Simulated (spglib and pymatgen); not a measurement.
Data:

```yaml
crystal:
  lattice:
    - [4.67066, 0.00000, 0.00000]
    - [0.00000, 4.67066, 0.00000]
    - [0.00000, 0.00000, 11.95368]
  atoms:
    - { symbol: Y, position: [0.00000, 0.00000, 0.69385] }
    - { symbol: Y, position: [0.00000, 0.00000, 0.30615] }
    - { symbol: In, position: [0.50000, 0.00000, 0.88040] }
    - { symbol: In, position: [0.50000, 0.00000, 0.11960] }
    - { symbol: In, position: [0.00000, 0.50000, 0.88040] }
    - { symbol: In, position: [0.00000, 0.50000, 0.11960] }
    - { symbol: In, position: [0.50000, 0.00000, 0.50000] }
    - { symbol: In, position: [0.00000, 0.50000, 0.50000] }
    - { symbol: In, position: [0.50000, 0.50000, 0.69776] }
    - { symbol: In, position: [0.50000, 0.50000, 0.30224] }
    - { symbol: Co, position: [0.00000, 0.00000, 0.00000] }
```

**Question.** Determine the space group and list the independent atoms.

**Answer.** Tetragonal, point group 4/mmm, Pearson symbol tP11; the primitive cell holds 11 atoms. Sites, in one of the equivalent choices of origin:

Space group P4/mmm (No. 123); a = b = 4.671 Å, c = 11.954 Å, α = β = γ = 90.00°

```
atom  site  symmetry       x       y       z
----  ----  --------  ------  ------  ------
Y       2g       4mm  0.0000  0.0000  0.3062
In      4i      2mm.  0.0000  0.5000  0.1196
In      2e      mmm.  0.0000  0.5000  0.5000
In      2h       4mm  0.5000  0.5000  0.3022
Co      1a     4/mmm  0.0000  0.0000  0.0000
```

The structure is the DFT-relaxed one (GGA, GGA+U or r2SCAN) of Materials Project entry mp-1101092. By spglib and pymatgen, symprec 0.01 Å.
